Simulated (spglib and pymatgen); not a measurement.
```cif
data_I6S6Sm6
_chemical_formula_sum 'Sm6 S6 I6'
_space_group_name_H-M_alt 'R-3m :H'
_space_group_IT_number 166
_space_group_name_Hall '-R 3 2"'
_cell_length_a 4.57942
_cell_length_b 4.57942
_cell_length_c 33.57736
_cell_angle_alpha 90.000
_cell_angle_beta 90.000
_cell_angle_gamma 120.000
loop_
_atom_site_label
_atom_site_type_symbol
_atom_site_symmetry_multiplicity
_atom_site_Wyckoff_symbol
_atom_site_fract_x
_atom_site_fract_y
_atom_site_fract_z
_atom_site_occupancy
Sm1 Sm 6 c 0.00000 0.00000 0.38669 1
S1 S 6 c 0.00000 0.00000 0.30245 1
I1 I 6 c 0.00000 0.00000 0.11313 1
```

### Question
What layers does a cut along (001) meet, and what is the surface unit cell?

### Answer
Surface mesh 4.579 Å × 4.579 Å, angle 120.0°, area 18.16 Å². The stacking repeats (up to a lateral shift) every 11.192 Å. Layers (atoms within 0.1 Å grouped), per mesh:

```csv
layer,height (Å),atoms,gap to next (Å)
1,0.00,I,2.01
2,2.01,Sm,0.75
3,2.76,S,2.07
4,4.84,S,0.75
5,5.59,Sm,2.01
6,7.60,I,3.60
```

The structure is the DFT-relaxed one (GGA, GGA+U or r2SCAN) of Materials Project entry mp-541073. Worked out with spglib and pymatgen to 0.01 Å.
